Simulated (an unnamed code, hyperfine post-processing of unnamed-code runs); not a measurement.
# KLiMnPCO7: isotropic lines and sites in a paramagnetic 7Li spectrum

Calculated values: DFT, PBEsol+U, plane-wave PAW, default files (PAW set soft_2), collinear spin, scalar-relativistic (unnamed code), contact and point-dipole shifts scaled to 320 K with Θ = 0 K (a pure Curie law); spin-only moments, above the ordering temperature.

```
Mn K P O C Li
1.0
     5.39605    0.00000    0.00000
     0.00000    6.31739    0.00000
    -0.28390    0.00000    9.98867
Mn K P O C Li
2 2 2 14 2 2
Direct
  0.22766 0.28528 0.36342
  0.77234 0.78528 0.63658
  0.76903 0.92689 0.24510
  0.23097 0.42689 0.75490
  0.29441 0.77963 0.44279
  0.70559 0.27963 0.55721
  0.78100 0.67257 0.02089
  0.07923 0.27063 0.17793
  0.48452 0.25374 0.15044
  0.23652 0.58954 0.34745
  0.23712 0.97507 0.35120
  0.85164 0.27403 0.42923
  0.58088 0.78267 0.47435
  0.41912 0.28267 0.52565
  0.14836 0.77403 0.57077
  0.76288 0.47507 0.64880
  0.76348 0.08954 0.65255
  0.51548 0.75374 0.84956
  0.92077 0.77063 0.82207
  0.21900 0.17257 0.97911
  0.26714 0.23116 0.09818
  0.73286 0.73116 0.90182
  0.77385 0.40893 0.11248
  0.22615 0.90893 0.88752
```

7Li MAS at 11.7 T (193.6 MHz), 60 kHz, 320 K; contact and dipolar shift alone, no orbital or quadrupolar part; lines under 1.5 % of the strongest are left out. Lines of the NMR spectrum (strongest = 100):

```csv
position (ppm),intensity
-913.1,1.9
-603.2,10
-293.4,45
16.5,100
326.4,42
636.3,12
946.2,2.1
```

**Question.** Which lines are isotropic ones rather than spinning sidebands, and which Li atoms give them?

Sidebands are spaced by 310 ppm (the spinning rate over the resonance of 193.6 MHz). An isotropic line need not be the tallest: it is the area-weighted centre of its own family of sidebands, and the one that stays put when the rate is changed. Isotropic shifts: 17 ppm for atom 23 and the 1 atom equivalent to it (2 Mn through links of 126° (2)), reduced anisotropy 623 ppm.

Measured cost of this study's runs, whether or not they are used above (unnamed code, KLiMnPCO7, 24 atoms), all on 4 threads of Arm Neoverse V1, shared host:

| run | level | k-mesh | cutoff | runs | wall time |
| --- | --- | --- | --- | --- | --- |
| relaxation of atoms and fields at the nuclei | PBEsol+U, spin-polarised | 4×3×2 | 420 eV | 1 | 2.8 min |
| SCF and fields at the nuclei | PBEsol+U, spin-polarised | 4×4×2 | 420 eV | 3 | 70 to 77 s each |
| SCF and fields at the nuclei | r2SCAN, spin-polarised | 4×4×2 | 500 eV | 1 | 2.1 min |

[Logs are printed without paths, hosts, clocks, repeated set-up lines and the standing remarks that a program may print on its own settings, such as how far it seeks lower states.]

[Hosts, paths, dates, database ids (printed as entryN), source tags and the programs' standing remarks are cut or masked in the printed files.]
